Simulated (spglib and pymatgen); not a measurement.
```cif
data_Al16Cr8Sm2
_chemical_formula_sum 'Sm2 Al16 Cr8'
_space_group_name_H-M_alt 'I4/mmm'
_space_group_IT_number 139
_space_group_name_Hall '-I 4 2'
_cell_length_a 8.99749
_cell_length_b 8.99749
_cell_length_c 5.07888
_cell_angle_alpha 90.000
_cell_angle_beta 90.000
_cell_angle_gamma 90.000
loop_
_atom_site_label
_atom_site_type_symbol
_atom_site_symmetry_multiplicity
_atom_site_Wyckoff_symbol
_atom_site_fract_x
_atom_site_fract_y
_atom_site_fract_z
_atom_site_occupancy
Sm1 Sm 2 a 0.00000 0.00000 0.00000 1
Al1 Al 8 i 0.00000 0.33811 0.00000 1
Al2 Al 8 j 0.00000 0.22516 0.50000 1
Cr1 Cr 8 f 0.25000 0.25000 0.25000 1
```

**Question.** What layers does a cut along (101) meet, and what is the surface unit cell?

**Answer.** Surface mesh 6.850 Å × 6.850 Å, angle 97.9°, area 46.48 Å². The stacking repeats (up to a lateral shift) every 4.423 Å. Layers (atoms within 0.1 Å grouped), per mesh:

| layer | height (Å) | atoms | gap to next (Å) |
|---|---|---|---|
| 1 | 0.00 | Al | 0.28 |
| 2 | 0.28 | Al | 0.72 |
| 3 | 1.00 | Al2 Cr2 | 0.72 |
| 4 | 1.71 | Al | 0.28 |
| 5 | 1.99 | Al | 1.22 |
| 6 | 3.21 | Al2 Sm Cr2 | 1.22 |

Coordinates from mp-1104931 of the Materials Project (computed, not measured). Analysis: spglib and pymatgen, 0.01 Å.
